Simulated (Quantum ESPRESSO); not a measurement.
Field gradients of KMgClF2 from a PBE PAW density (pw.x of a modified build of Quantum ESPRESSO, JTH datasets) with the all-electron reconstruction of Petrilli and co-workers, 25 Ha, k-mesh 6×6×6 through Γ:

```
CELL_PARAMETERS angstrom
      4.15845     0.00000     0.00000
      0.00000     4.95439     0.00000
      0.00000     0.00000     4.15845
ATOMIC_POSITIONS crystal
  K  0.50000 0.50000 0.50000
  Mg 0.00000 0.00000 0.00000
  Cl 0.00000 0.50000 0.00000
  F  0.50000 0.00000 0.00000
  F  0.00000 0.00000 0.50000
```
The cell was made here from a computed Materials Project entry: one of 3 F replaced by Cl, cell and atoms relaxed (PBE without dispersion, pw.x of Quantum ESPRESSO, symmetry kept). The parent is KMgF3 in Pm-3m; whether this form has been observed was not checked. The swapped cell is a model, not a known phase. Stability against distortions was not tested.

Vzz is the sum of three terms, each taken along its main axis: the smooth valence density, the ions (nucleus and frozen core) with the augmentation charges of all other spheres, and the all-electron minus smooth density in the atom's own sphere. The split hangs on the datasets.  Cores are frozen. Against all-electron runs on small test molecules, this scheme's |Vzz| missed by +10 % on K, −3 to −9 % on Cl, −6 to +4 % (−29 % in KF) on F. Mg had no test against all-electron runs.

```tsv
site	smooth valence density	ions and other spheres	own sphere	Vzz (a.u.)
K (atom 1)	0.062	-0.053	[?]	[?]
Mg (atom 2)	0.104	-0.086	[?]	[?]
Cl (atom 3)	-0.016	0.057	[?]	[?]
F (atoms 4, 5)	-0.098	0.209	[?]	[?]
```

**Question.** Some entries are withheld; supply them.

**Answer.** 
- K (atom 1), own sphere: 0.174
- K (atom 1), Vzz (a.u.): 0.183
- Mg (atom 2), own sphere: 0.117
- Mg (atom 2), Vzz (a.u.): 0.135
- Cl (atom 3), own sphere: 0.632
- Cl (atom 3), Vzz (a.u.): 0.673
- F (atoms 4, 5), own sphere: 0.536
- F (atoms 4, 5), Vzz (a.u.): 0.647
